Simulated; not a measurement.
# Ba3PN in P4mm, a phase reached by a soft mode: following an unstable mode, part 3 of 3

Aim: this structure of Ba3PN in P4mm, a phase reached by a soft mode is to be tested for unstable modes, and one is followed downhill.

DFT PBEsol, scalar-relativistic, plane waves, PAW; PAW set soft_1.

So far. Step 5 (Energy along the mode, all amplitudes (two of the runs …): The lowest of the steps tried is at 0.14 Å, 0.622 meV/atom below the parent; the bottom of the well need not coincide with a step. Step 7 (The new phase in its own primitive cell): The largest force component left is 0.67 meV/Å and the pressure is 0.001 GPa, within the tolerances set. The cell now holds 30.18 Å³/atom.

The structure was built from a prototype and need not be the compound's stable phase.

**8. Modes of the new phase**

A relaxed structure may still be a saddle point, so its zone-centre modes are computed. The response to a homogeneous field gives the Born charges and the dielectric tensor.

File input.yaml:

```yaml
crystal:
  lattice:
    - [3.6459879511, -3.636222845, -0.0023088662]
    - [3.6459879511, 3.636222845, -0.0023088662]
    - [-0.1737666174, 0.0, 5.6910626365]
  atoms:
    - { symbol: P, position: [0.0062697672, 0.0062697672, 0.0779726753] }
    - { symbol: "N", position: [0.4808820676, 0.4808820676, 0.5555395278] }
    - { symbol: Ba, position: [0.5220386941, 0.9981700324, 0.4612512169] }
    - { symbol: Ba, position: [0.4836212764, 0.4836212764, 0.982881922] }
    - { symbol: Ba, position: [0.9981700324, 0.5220386941, 0.4612512169] }
kpoints:
  mp_grid: { grid: [6, 6, 4] }
hamiltonian:
  xc: pbesol
  pseudopotentials: { kind: paw, paw: { folder: soft_1 }, xc_functional: pbe }
scf:
  occupations: { method: fixed }
output:
  eigenvalues: true
phonons:
  method: dfpt
  dielectric: true
  rigid_motions: translations
```

The run is started by

```bash
$ dft run input.yaml --threads 4 --pin off --max-ram 16384MiB --backend cpu --events-out ev --progress --plain --runs-dir out
```

Numbers of over 12 decimals in the logs are rounded to 6 here.

The program printed:

```text
[...]
Crystal: 5 atoms, lattice volume = 150.897 Å³
Basis set: ecut = 420 eV, 2947 PW (Γ), exchange–correlation on 72×72×80 points (8 copies of the dense FFT grid, shifted against one another)
Bands: 25, of which v1, the nominal top of the filled ones, is band 20 counted from 1 (19 counted from 0)
Symmetry: 2 space group operations
k-points: 76 of 144 (irreducible under 1 space group operation, time reversal used)
[...]
SCF iter   1: F=—  HF=-18710.945421 eV  |F-HF|=—  |Δ(HF+E_count)|=         —  Δρ=2.46e-2  dr2=2.18e0  ethr=3.10e-3  ⟨swp⟩=6.1  Hψ=9019  notcnv=0  defer=180
[...]
SCF iter  11: F=-18710.397433 eV  HF=-18710.397433 eV  |F-HF|=1.09e-11  |Δ(HF+E_count)|=  3.60e-10  Δρ=1.28e-7  dr2=4.05e-11  ethr=1.00e-12  ⟨swp⟩=16.1  Hψ=14822  notcnv=0
SCF 1 converged in 11 iterations: F = -18710.397433 eV  dr2 = 4.05e-11
[...]
NSCF: frozen V_eff on 3 k-points
[...]
Bands: 21, of which v1, the nominal top of the filled ones, is band 20 counted from 1 (19 counted from 0)
k-points: 108 of 384 (time reversal used)
[...]
Eigensolver: Dense (108 Hₖ)
SCF iter   1: F=—  HF=-18710.386507 eV  |F-HF|=—  |Δ(HF+E_count)|=         —  Δρ=1.24e-4  dr2=1.28e-5  ethr=1.00e-1
[...]
SCF iter   4: F=-18710.386512 eV  HF=-18710.386512 eV  |F-HF|=1.04e-8  |Δ(HF+E_count)|=   2.91e-7  Δρ=4.47e-6  dr2=3.26e-8  ethr=4.37e-9
SCF 1 converged in 4 iterations: F = -18710.386512 eV  dr2 = 3.26e-8
[...]
SCF converged after 11 iterations
Free energy (F): -18710.397433 eV
[...]
Internal energy: -18710.397433 eV  (E = F + TS)
E sigma→0 (E₀):  -18710.397433 eV
Fermi energy:    8.227037 eV
[...]
--- Band table (eV; the first three rows and the last of 76) ---
  k-point 0: bands = [... 16 lower, 7.2158, 7.8906, 7.9192, 8.0629, 8.9018, 9.0558, 9.2900, 9.8044, ... 1 higher]
  k-point 1: bands = [... 16 lower, 7.2291, 7.3039, 7.8080, 8.0622, 9.3554, 9.4411, 9.5689, 10.6139, ... 1 higher]
  k-point 2: bands = [... 16 lower, 7.2191, 7.2559, 7.7574, 8.0909, 9.7546, 10.0812, 10.4183, 10.9463, ... 1 higher]
  k-point 75: bands = [... 16 lower, 6.3620, 7.5183, 7.5273, 7.6441, 10.1581, 10.3649, 10.4138, 10.6003, ... 1 higher]
[...]
ASR residual: 4.498e-5 → 0.000e0 eV/Å²; symmetrization residual: 1.721e-5 eV/Å²
  ASR residual per site (eV/Å²): 4.50e-5 2.78e-5 2.44e-5 1.03e-5 2.44e-5
[...]
ε∞ (high-frequency dielectric tensor):
        9.482566     0.000000     0.073445
        0.000000     9.750853     0.000000
        0.073445     0.000000     8.952399
[...]
Born effective charges Z* (e; rows j = field, columns β = displacement):
    site 0:
        -3.50577   -0.00000   -0.02248
        -0.00000   -3.47903   -0.00000
        -0.01250   -0.00000   -3.05604
    site 1:
        -4.02062   -0.00000   -0.17229
        -0.00000   -4.26872   -0.00000
        -0.29173   -0.00000   -4.21339
    site 2:
         2.64782    0.67711    0.14422
         0.76572    2.75691    0.04097
         0.19939    0.04963    2.05779
    site 3:
         2.23074    0.00000   -0.09366
         0.00000    2.23394    0.00000
        -0.09454    0.00000    3.15386
    site 4:
         2.64782   -0.67711    0.14422
        -0.76572    2.75691   -0.04097
         0.19939   -0.04963    2.05779
  Z* charge neutrality: 1.201e-2 e pre-enforcement
[...]
optical modes at Γ without the LO–TO term, one row a degenerate level:
      ω (cm⁻¹)  modes    IR ((D/Å)²/amu)
        -29.07      1             0.0128
         39.15      1             0.6032
         50.80      1             1.6122
         99.64      1             9.9883
        100.58      1             0.1833
        107.39      1             8.8337
        112.75      1             0.1184
        128.06      1             6.0096
        135.57      1             4.6394
        217.99      1            28.8025
        224.51      1            31.9764
        347.01      1            28.4687
  optical modes at Γ + LO–TO along q̂ = [1.0000, 0.0000, 0.0000]:
      ω (cm⁻¹)  modes    IR ((D/Å)²/amu)
        -29.07      1             0.0128
         42.09      1             0.1438
         50.80      1             1.6122
        100.58      1             0.1833
        107.39      1             8.8337
        111.69      1             2.4319
        114.49      1             3.3071
        135.21      1             2.8228
        141.44      1             3.3379
        224.51      1            31.9764
[...]
optical modes at Γ + LO–TO along q̂ = [0.0000, 1.0000, 0.0000]:
      ω (cm⁻¹)  modes    IR ((D/Å)²/amu)
[...]
optical modes at Γ + LO–TO along q̂ = [0.0000, 0.0000, 1.0000]:
      ω (cm⁻¹)  modes    IR ((D/Å)²/amu)
        -29.07      1             0.0128
         39.42      1             0.6379
         50.80      1             1.6122
        100.58      1             0.1833
        106.67      1             8.7736
        107.39      1             8.8337
        112.79      1             0.0226
        130.72      1             1.3458
        164.30      1             4.7937
        220.13      1            28.3828
        224.51      1            31.9764
        413.50      1            34.6738
```

It took 2.8 min on 4 threads of Arm Neoverse V2, shared host; peak memory 1.8 GiB.

This step gave:

```
sum-rule residual before enforcement                    : 4.50e-5 eV/Å²
miss of the charge sum rule                             : 0.01201 e
estimated error of the dielectric tensor                : 0.05463
estimated error of the Born charges                     : 0.04325 e
point group                                             : m
highest optical mode at the zone centre (no LO-TO term) : 347.0 cm⁻¹
lowest optical zone-centre mode                         : -29.07 cm⁻¹
mean high-frequency dielectric constant                 : 9.395
largest Born charge (third of the trace)                : -4.168 e
top of the zone-centre spectrum with the field          : 413.5 cm⁻¹
```

Patterns of degenerate modes are one choice out of their space. The modes at Γ (shares of kinetic energy by element, %) (negative means imaginary):

```
mode  frequency (cm⁻¹)  symmetry  P %  N %  Ba %
   1             -29.1       A''    2    2    96
   2               0.0  acoustic    7    3    90
   3               0.0  acoustic    7    3    90
   4               0.0  acoustic    7    3    90
   5              39.1        A'    3    0    97
   6              50.8       A''    5    1    94
   7              99.6        A'   75    0    24
   8             100.6       A''    6    9    85
   9             107.4       A''   80    0    20
  10             112.8        A'    8    8    84
  11             128.1        A'   45    1    53
  12             135.6        A'   55    1    44
  13             218.0        A'    0   88    12
  14             224.5       A''    0   85    14
  15             347.0        A'    1   95     5
```

Optical modes at the zone centre, without and with the macroscopic field of the longitudinal modes; each column is sorted by frequency, so a row need not hold one and the same mode. Modes with and without the field, by row:

```
rank among optical modes  no field (cm⁻¹)  q along (1, 0, 0) (cm⁻¹)  q along (0, 1, 0) (cm⁻¹)  q along (0, 0, 1) (cm⁻¹)
                       1            -29.1                     -29.1                       -29                     -29.1
                       2             39.1                      42.1                      39.1                      39.4
                       3             50.8                      50.8                      56.9                      50.8
                       4             99.6                     100.6                      99.6                     100.6
                       5            100.6                     107.4                     100.7                     106.7
                       6            107.4                     111.7                     112.8                     107.4
                       7            112.8                     114.5                     128.1                     112.8
                       8            128.1                     135.2                     131.7                     130.7
                       9            135.6                     141.4                     135.6                     164.3
                      10              218                     224.5                       218                     220.1
                      11            224.5                     314.2                     325.1                     224.5
                      12              347                     347.8                       347                     413.5
```

Born charge (rows field, columns displacement) (e), principal values of the symmetric part by kind of site:

```
atom  atoms with these values    low  middle   high   mean
  P1                        1  -3.51   -3.48  -3.06  -3.35
  N2                        1  -4.37   -4.27  -3.87  -4.17
 Ba3                        2   1.91    2.11   3.44   2.49
 Ba4                        1   2.22    2.23   3.16   2.54
```

In full for N2:

```
-4.02  0.00 -0.17
 0.00 -4.27  0.00
-0.29  0.00 -4.21
```

High-frequency dielectric tensor:

```
9.48 0.00 0.07
0.00 9.75 0.00
0.07 0.00 8.95
```

Transverse modes; imaginary modes are left out. Lines of the infrared spectrum (strongest = 100):

```
position (cm⁻¹)  relative intensity
             39                 1.9
             51                 5.0
            100                  31
            101                 0.6
            107                  28
            113                 0.4
            128                  19
            136                  15
            218                  90
            224                 100
            347                  89
```

Before it was imposed, the acoustic sum rule was missed by 4.5e-5 eV/Å² and the charge sum rule by 0.012 e. Small misses are needed for a sound result but don't prove that mesh and cutoff are converged. The lowest optical mode is imaginary, 29.1i cm⁻¹, so the energy falls along it.

The log warns of the k mesh: “the force constants stand on the 6×6×4 k-mesh, whose period is 10.04 times the interband length at k = (0.0000, 0.0000, 0.0000), direct gap 0.839 eV, under 14: take them and everything formed from them as unconverged”.

**9. Summary of results**

* unstable mode of the parent: q = (0, 0, 0), 46i cm⁻¹
* depth at the lowest point sampled: 0.622 meV/atom
* largest atomic shift at that point: 0.14 Å
* space group reached (within 0.01 Å): Cm
* energy gained over the parent (first relaxation, on the mesh of the frozen mode): 2.53 meV/atom
* volume per atom, phase reached: 30.2 Å³
* gap on the k-mesh, phase reached: 0.675 eV
* lowest optical zone-centre mode, phase reached: -29.1 cm⁻¹
* highest optical mode at the zone centre (no LO-TO term), phase reached: 347 cm⁻¹

Along this mode the structure falls into Cm, 2.53 meV/atom below the parent. At the parent's cell the well is 0.622 meV/atom deep on the steps tried, with its lowest point at a shift of 0.14 Å. Relaxing atoms and cell changes the gain by +1.91 meV/atom against the lowest step (energies at zero smearing). Most of the total comes from this relaxation. The new phase still has an imaginary mode at the zone centre of its cell, so it is a saddle point on the way to a lower structure. How so shallow a well moves with the k mesh was not tested. Of the 2 patterns followed to their end from this parent, this one ends 10.6 meV/atom above the lowest, Pm. Each path keeps the symmetry of its pattern, so a lower phase may lie along a pattern not tried. With the field response the log warns that the k mesh is coarse for the force constants too, so the frequencies may not be converged. Spin-orbit coupling is left out, which can matter for the heavy elements here. The PAW files were made for PBE and serve the other functionals too. The starting cell was built on a prototype and not taken from a measurement, so the phase need not exist.

[Logs are printed without paths, hosts, clocks, repeated set-up lines and the standing remarks that a program may print on its own settings, such as how far it seeks lower states.]

[Hosts, paths, dates, database ids (printed as entryN), source tags and the programs' standing remarks are cut or masked in the printed files.]
